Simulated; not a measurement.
Related cells compared by their work function (top / bottom face where they differ).

Cell A: a slab of Ni (fcc, Fm-3m) cut along (111), 7 atoms, hexagonal cell of 2.49 Å (5.4 Å²), symmetry P-3m1 within 0.02 Å, 12.1 Å thick under 16 Å of vacuum, in-plane vectors held at the crystal's; planes from bottom to top: Ni × 7; all atoms within 0.5 Å of the crystal's sites, in a cell too small to show a reconstruction; spin state with PBE: parallel moments, net moment 4.5 μB a cell, k-point mesh 21×21×1.
```xyz
7
Lattice="2.4897 0.0000 0.0000 1.2449 2.1562 0.0000 0.0000 0.0000 28.1970" Properties=species:S:1:pos:R:3 pbc="T T T"
Ni     0.0000     0.0000     8.0290
Ni     1.2449     0.7187    10.0338
Ni     2.4897     1.4374    12.0648
Ni     0.0000     0.0000    14.0985
Ni     1.2449     0.7187    16.1323
Ni     2.4897     1.4374    18.1632
Ni     0.0000     0.0000    20.1681
```

Cell B: a slab of Ni (fcc, Fm-3m) cut along (111), 9 atoms, hexagonal cell of 2.49 Å (5.4 Å²), symmetry P-3m1 within 0.02 Å, 14.0 Å thick under 16 Å of vacuum, in-plane vectors held at the crystal's; planes from bottom to top: H | Ni × 7 | H; added, foreign or displaced atoms, above the top plane and below the bottom plane: two times H bound to 3 Ni at 1.67 Å; spin state with PBE: parallel moments, net moment 3.3 μB a cell, k-point mesh 21×21×1.
```
Ni7H2
1.0
    2.48971     0.00000     0.00000
    1.24485     2.15615     0.00000
    0.00000     0.00000    29.50659
Ni H
7 2
Direct
  0.00000   0.00000   0.29223
  0.33333   0.33333   0.36234
  0.66667   0.66667   0.43114
  0.00000   0.00000   0.50000
  0.33333   0.33333   0.56886
  0.66667   0.66667   0.63766
  0.00000   0.00000   0.70777
  0.33333   0.33333   0.73678
  0.66667   0.66667   0.26322
```

All numbers come from an electronic-structure code, plane waves with PAW, its PAW set soft_1, cutoff 420 eV. The structures are at rest with PBE, within the held lattices. Neutral cells; Fermi-Dirac smearing of at most 0.10 eV in the solids, energies taken to zero width. The structures are the rest points that the relaxations reached, not proven lowest. Spin states are those reached from the starting moments, not proven ground states. Values are for these cell sizes. A dispersion term ran beside these levels; it doesn't touch the electrons. Vacuum level less Fermi level; the slabs are metallic.

### Question
Predict the work function (top / bottom face where they differ) (eV) of each cell with PBE.

### Answer
```
system   PBE
------  ----
A       5.06
B       5.07
```

With PBE the top face's value differs by no more than 0.01 eV between the cells.
